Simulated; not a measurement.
## Metal–Cl bond length (Å) in related cells

A. ZrCl4 (P2/c)
B. HfCl4 (P2/c)

Plane-wave PAW calculations with the program, its default PAW set. Each column's cells are at rest at that level. Cells are local rest points, mostly with their start's symmetry. Atoms count as bonded under 1.18 times the sum of their covalent radii (1.35 for H and a metal); two metal atoms count in their first shell alone, and not where both have two or more other neighbours (but for close pairs of Ga, In, Hg or Tl). Mean, with the range where bonds differ.

```json
[
 {"system": "A", "PBE+D3(BJ)": "2.502 (2.327 to 2.679)"},
 {"system": "B", "PBE+D3(BJ)": "2.485 (2.314 to 2.656)"}
]
```

With PBE+D3(BJ) the value of A exceeds that of B by 0.017 Å.
